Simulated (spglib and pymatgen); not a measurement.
MnMoO$_{4}$ in P2/c

Space group P2/c (No. 13); a = 4.7490 Å, b = 5.7295 Å, c = 4.9515 Å, α = γ = 90.00°, β = 90.59°

```
atom  site  symmetry       x       y       z
----  ----  --------  ------  ------  ------
Mn      2e         2  0.0000  0.1820  0.7500
Mo      2f         2  0.5000  0.3148  0.2500
O       4g         1  0.2846  0.6058  0.0577
O       4g         1  0.2451  0.1232  0.1006
```

Task: Generate every atomic position in the conventional cell.

Result: 12 atoms, in fractional coordinates:

| atom | x | y | z |
|---|---|---|---|
| Mn | 0.0000 | 0.1820 | 0.7500 |
| Mn | 0.0000 | 0.8180 | 0.2500 |
| Mo | 0.5000 | 0.3148 | 0.2500 |
| Mo | 0.5000 | 0.6852 | 0.7500 |
| O | 0.2846 | 0.3942 | 0.5577 |
| O | 0.2846 | 0.6058 | 0.0577 |
| O | 0.7154 | 0.3942 | 0.9423 |
| O | 0.7154 | 0.6058 | 0.4423 |
| O | 0.2451 | 0.1232 | 0.1006 |
| O | 0.2451 | 0.8768 | 0.6006 |
| O | 0.7549 | 0.1232 | 0.3994 |
| O | 0.7549 | 0.8768 | 0.8994 |

Coordinates from mp-19455 of the Materials Project (computed, not measured). (spglib and pymatgen; tolerance 0.01 Å.)
